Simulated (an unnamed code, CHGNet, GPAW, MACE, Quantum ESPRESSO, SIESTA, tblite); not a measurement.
# How far do other methods lie from plane waves? RbB5H5 (P2_1/c) (88 atoms)

One geometry of RbB5H5 (P2_1/c) (88 atoms) is solved by several programs and methods. How far do their forces lie from a plane-wave PBE run?

Results are calculated, not measured.

### Step 1. The structure

The cell holds 88 atoms (8 Rb, 40 B and 40 H), with edges of 7.04, 11.37 and 14.50 Å. Recipe: RbB5H5, space group P2_1/c, structure from the Crystallography Open Database, 1 x 1 x 1 conventional cells; every coordinate displaced by a Gaussian of 0.02 Å; bonds to H set to neutron lengths (C-H 1.089, N-H 1.015, O-H 0.983, B-H 1.19 Å) where the listed ones are shorter. Then every atom was moved at random, 0.03 Å r.m.s. a Cartesian component (hydrogen 0.6 of that). The density is 1.82 g/cm³.

### Step 2. The reference input

Quantum ESPRESSO 7.5: Kohn-Sham DFT, PBE, SSSP efficiency 1.3.0 pseudopotentials, plane waves. Its input, pw.in:

```
&control
  calculation = 'scf'
  pseudo_dir = './pseudo'
  outdir = './tmp'
  disk_io = 'none'
  tprnfor = .true.
  tstress = .true.
/
&system
  ibrav = 0
  nat = 88
  ntyp = 3
  ecutwfc = 45
  ecutrho = 360
  nosym = .true.
  occupations = 'smearing'
  smearing = 'fd'
  degauss = 0.003675
/
&electrons
  conv_thr = 4.4e-07
  electron_maxstep = 100
  mixing_beta = 0.2
  mixing_mode = 'local-TF'
  diagonalization = 'david'
/
ATOMIC_SPECIES
Rb 85.468 Rb.upf
B 10.810 B.upf
H 1.008 H.upf
CELL_PARAMETERS angstrom
7.04230 0.00000 0.00000
0.00000 11.36880 0.00000
-6.08516 0.00000 13.16563
ATOMIC_POSITIONS crystal
Rb 0.10220 0.03457 0.32998
Rb 0.89833 0.53940 0.16875
Rb 0.89461 0.96985 0.66790
Rb 0.10908 0.46769 0.82858
[... 82 atom lines left out ...]
H 0.09635 0.68980 0.40621
H 0.90860 0.18658 0.09675
K_POINTS gamma
```

```console
$ OMP_NUM_THREADS=1 mpirun -np 2 pw.x -in pw.in > output.txt
```

The job ended after 2.6 min (2 MPI ranks of Arm Neoverse N1, shared host; peak memory 1.5 GiB; 5.2 min of CPU time).

It converged with an r.m.s. force component of 2.0 eV/Å and a pressure of 2.1 GPa.

Its highest filled and lowest empty levels lie 3.18 eV apart on its k-points.

### Step 3. The other programs

- CHGNet: machine-learned potential, published weights.
- GPAW 26.7.0: PAW with atomic orbitals (LCAO), plane waves or a real-space grid of spacing h.
- MACE: machine-learned potential, published weights.
- Quantum ESPRESSO 7.5: plane waves; labels (QE) give functional, pseudopotential set and cutoffs of waves/density.
- SIESTA 5.4.2: numerical atomic orbitals, whose automatically made sets are far from complete, with PseudoDojo norm-conserving potentials that we converted to its format (checked against plane waves on the same files for H, C, O, Si, Ge and Ca alone); labels give functional, basis size, energy shift and mesh cutoff.
- tblite 0.8.0: extended tight binding, driven from Python.

All use the same cell and atoms, and the electronic-structure runs the same k-mesh.

### Step 4. All runs compared

Differences are against the reference: forces as r.m.s. over components, share as that over the reference's r.m.s. force, slope as the fitted ratio of a run's forces to the reference's.

```tsv
run	Δ force, r.m.s. (meV/Å)	share (%)	slope	Δ pressure (GPa)	Δ gap (eV)	cores	CPU time	memory (GiB)
reference	-	-	-	-	-	2	5.2 min	1.5
CHGNet r2SCAN potential	981	48.3	0.552	-2.37	-	1	-	-
GPAW PBE, LCAO dzp, h 0.2 Å	245	12.0	1.075	-	0.0626	1	-	-
GPAW PBE, LCAO dzp, h 0.28 Å (coarse)	764	37.6	1.089	-	0.0643	1	-	-
GPAW PBE, LCAO sz(dzp), h 0.2 Å (coarse)	720	35.5	1.142	-	0.303	1	-	-
GPAW PBE, LCAO szp(dzp), h 0.2 Å (coarse)	444	21.8	1.092	-	0.156	1	-	-
MACE MP-0b2 small potential	333	16.4	0.925	-0.843	-	1	-	-
MACE MPA-0 medium potential	267	13.1	0.968	0.349	-	1	-	-
QE PBE, gbrv-1.5, 40/200 Ry	20.8	1.02	1.000	0.135	3.0e-4	2	4.3 min	0.85
QE PBE, sg15-1.2, 60/240 Ry (coarse)	43.0	2.12	0.988	-0.533	0.0129	2	6.2 min	0.91
SIESTA PBE, DZ, shift 0.01 Ry, mesh 300 Ry (coarse)	360	17.7	1.135	3.46	0.340	1	-	-
SIESTA PBE, DZP, shift 0.01 Ry, mesh 100 Ry (coarse)	323	15.9	1.099	3.62	0.0562	1	-	-
SIESTA PBE, DZP, shift 0.01 Ry, mesh 300 Ry	323	15.9	1.099	3.63	0.0562	2	-	-
SIESTA PBE, SZ, shift 0.01 Ry, mesh 300 Ry (coarse)	1076	52.9	1.201	13.3	0.260	1	-	-
SIESTA PBE, SZP, shift 0.01 Ry, mesh 300 Ry (coarse)	655	32.2	1.167	5.76	0.0816	1	-	-
tblite GFN1-xTB	639	31.5	0.842	-1.07	-	1	-	-
```

Rows marked coarse were listed beforehand as settings not expected to be converged; some can still land near the reference.

CPU time is summed over cores on shared hosts, so it is rough.

### Step 5. What came out

Forces lie from 1.0 % (QE PBE, gbrv-1.5, 40/200 Ry) to 53 % (SIESTA PBE, SZ, shift 0.01 Ry, mesh 300 Ry, coarse) of the reference's r.m.s. force of 2.0 eV/Å away from it. Other PBE runs on plane waves or a grid: QE PBE, gbrv-1.5, 40/200 Ry 1.0 % of the r.m.s. force; the reference has errors of its own, so differences under a few per cent don't tell which side is nearer the exact PBE result. The PBE runs in local orbitals, coarse settings apart, differ by 12 % (GPAW PBE, LCAO dzp, h 0.2 Å) to 16 % (SIESTA PBE, DZP, shift 0.01 Ry, mesh 300 Ry); basis, grid and potentials can all enter. Tight binding differs by 31 % (tblite GFN1-xTB); it is another model, with fitted parameters of its own, and the xTB methods hold dispersion.

Machine-learned potentials differ by 13 % (MACE MPA-0 medium potential) to 48 % (CHGNet r2SCAN potential); they were trained on other programs' data, some at another functional. Runs with settings chosen to be coarse differ by 2.1 % (QE PBE, sg15-1.2, 60/240 Ry) to 53 % (SIESTA PBE, SZ, shift 0.01 Ry, mesh 300 Ry), their programs' other errors included. SIESTA PBE, SZP, shift 0.01 Ry, mesh 300 Ry stiffens the forces by a factor of 1.17 while following their directions (correlation 0.973); the slopes of the 5 SIESTA runs lie between 1.10 and 1.20. From GPAW PBE, LCAO dzp, h 0.28 Å to the finer GPAW PBE, LCAO dzp, h 0.2 Å the share falls from 38 to 12 %. From SIESTA PBE, DZP, shift 0.01 Ry, mesh 100 Ry to the finer SIESTA PBE, DZP, shift 0.01 Ry, mesh 300 Ry the share goes from 15.9 to 15.9 %, so the grid isn't what parts these runs from the reference. Pressures at PBE, coarse settings apart, lie +0.13 to +3.63 GPa from the reference's. Gaps at PBE, coarse settings apart, lie +0.00 to +0.06 eV from the reference's, on k-points that hold the band edges only if these fold onto them.

Caveats: Periodic xTB results under one method name differ between programs and library versions. The reference's pressure holds the uncorrected Pulay stress of its 45 Ry basis, so small pressure differences may be the reference's own error. Machine-learned potentials mimic data converged in k, so the reference's own k-point error enters their differences. The published positions, changed by the recipe (random displacements or longer bonds to H), lie far from the minimum at this level of theory. The electronic-structure runs sample only Γ, in a cell whose shortest periodic width is 6 Å. The reference's pressure of 2.1 GPa reflects the volume that the recipe set, positions that aren't this level's minimum and the coarse k-sampling. The reference's 45/360 Ry lie under the cutoffs that SSSP recommends for H (60/480 Ry). Where levels are smeared, the DFT runs use Fermi–Dirac occupations at 580 K (0.05 eV), and energies are free energies. The atoms were displaced at random, and shares hang on the size of the forces that this gives. The reference's cutoffs and mesh weren't converged further here.

[Logs are printed without paths, hosts, clocks, repeated set-up lines and the standing remarks that a program may print on its own settings, such as how far it seeks lower states.]

[Hosts, paths, dates, database ids (printed as entryN), source tags and the programs' standing remarks are cut or masked in the printed files.]

[Cells were taken only where this reference lay near another plane-wave run.]
